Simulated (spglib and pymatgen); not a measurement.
```cif
data_In12Li18O72P18
_chemical_formula_sum 'Li18 In12 P18 O72'
_space_group_name_H-M_alt 'R-3 :H'
_space_group_IT_number 148
_space_group_name_Hall '-R 3'
_cell_length_a 8.51039
_cell_length_b 8.51039
_cell_length_c 23.23004
_cell_angle_alpha 90.000
_cell_angle_beta 90.000
_cell_angle_gamma 120.000
loop_
_atom_site_label
_atom_site_type_symbol
_atom_site_symmetry_multiplicity
_atom_site_Wyckoff_symbol
_atom_site_fract_x
_atom_site_fract_y
_atom_site_fract_z
_atom_site_occupancy
Li1 Li 18 f 0.02553 0.31457 0.04697 1
In1 In 6 c 0.00000 0.00000 0.34570 1
In2 In 6 c 0.00000 0.00000 0.14607 1
P1 P 18 f 0.29773 0.00087 0.25107 1
O1 O 18 f 0.16113 0.22687 0.08787 1
O2 O 18 f 0.20653 0.00577 0.19677 1
O3 O 18 f 0.25553 0.09827 0.30147 1
O4 O 18 f 0.09293 0.56437 0.06317 1
```

Problem. Compute the powder pattern for Cu Kα radiation (λ = 1.54184 Å).

Solution. Simulated powder pattern, Cu Kα, λ = 1.54184 Å (kinematic, ideal powder, no thermal factors, no anomalous dispersion; the 30 strongest lines at most, above 1 %, up to 2θ = 90°):

| 2θ (°) | I/Imax (%) | hkl |
|---|---|---|
| 14.23 | 58 | (0 1 -1 2) |
| 19.46 | 100 | (1 0 -1 4) |
| 20.88 | 54 | (1 1 -2 0) |
| 23.86 | 40 | (2 -1 -1 3)+(1 1 -2 3) |
| 28.69 | 50 | (0 2 -2 4) |
| 31.23 | 90 | (2 -1 -1 6)+(1 1 -2 6) |
| 32.37 | 6.3 | (2 1 -3 1)+(3 -1 -2 1) |
| 35.75 | 31 | (3 -1 -2 4)+(2 1 -3 4) |
| 36.58 | 34 | (3 0 -3 0) |
| 38.44 | 7.4 | (0 3 -3 3)+(3 0 -3 3) |
| 40.72 | 8.6 | (1 0 -1 10) |
| 40.89 | 5.7 | (2 -1 -1 9)+(1 1 -2 9) |
| 42.49 | 12 | (2 2 -4 0) |
| 43.63 | 13 | (0 3 -3 6)+(3 0 -3 6) |
| 45.03 | 5.8 | (3 1 -4 2)+(4 -1 -3 2) |
| 46.20 | 20 | (0 2 -2 10) |
| 47.13 | 14 | (4 -3 -1 4)+(1 3 -4 4) |
| 48.84 | 23 | (4 -2 -2 6)+(2 2 -4 6) |
| 51.20 | 26 | (3 -1 -2 10)+(2 1 -3 10) |
| 56.70 | 17 | (3 2 -5 4)+(5 -2 -3 4) |
| 57.28 | 17 | (4 1 -5 0)+(1 4 -5 0) |
| 60.31 | 18 | (1 3 -4 10)+(4 -3 -1 10) |
| 62.54 | 20 | (5 -1 -4 6)+(1 4 -5 6) |
| 64.56 | 6.9 | (4 0 -4 10) |
| 65.47 | 6.6 | (1 2 -3 14)+(3 -2 -1 14) |
| 65.85 | 10 | (3 3 -6 0) |
| 69.39 | 7.6 | (2 4 -6 4)+(6 -4 -2 4) |
| 73.36 | 7.5 | (5 1 -6 4)+(6 -1 -5 4) |
| 73.56 | 5.9 | (3 -1 -2 16)+(2 1 -3 16) |
| 86.14 | 8.3 | (2 5 -7 6)+(7 -5 -2 6) |

Coordinates from mp-6425 of the Materials Project (computed, not measured). By spglib and pymatgen, symprec 0.01 Å.
